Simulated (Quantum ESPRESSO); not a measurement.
```
Cs3VSe4
1.0
   -4.30387     4.30387     4.30387
    4.30387    -4.30387     4.30387
    4.30387     4.30387    -4.30387
Cs V Se
3 1 4
Direct
  0.50000   0.50000   0.00000
  0.00000   0.50000   0.50000
  0.50000   0.00000   0.50000
  0.00000   0.00000   0.00000
  0.30708   0.00000   0.00000
  0.00000   0.00000   0.30708
  0.00000   0.30708   0.00000
  0.69292   0.69292   0.69292
```
Geometry: a computed entry of the Materials Project; it was not checked against measured cells. It is Cs3VSe4 in I-43m; whether this form has been observed was not checked. Stability against distortions was not tested. Forces on the atoms reach 0.11 eV/Å at this level. The run has no spin polarisation.

A lattice sum over point charges, one formal value an element (Cs +1, V +5, Se -2), with no Sternheimer factor, costs far less than a self-consistent run. Taken along the main axis of each site's self-consistent tensor, it gives:

```json
[
 {"site": "Cs (atoms 1, 2, 3)", "V along that axis, point charges (a.u.)": "-0.003"},
 {"site": "Se (atoms 5, 6, 7, 8)", "V along that axis, point charges (a.u.)": "0.103"}
]
```

Question: How do the values of a PBE PAW density (pw.x of a modified build of Quantum ESPRESSO, JTH datasets) with the all-electron reconstruction of Petrilli and co-workers compare?

Answer: 
```json
[
 {"site": "Cs", "Vzz, PAW (a.u.)": "-1.230", "PAW over point charges": "–"},
 {"site": "Se", "Vzz, PAW (a.u.)": "0.280", "PAW over point charges": "2.7"}
]
```
  Cores are frozen. Cs, Se had no test against all-electron runs. Spin–orbit coupling is left out, a limit on Cs.
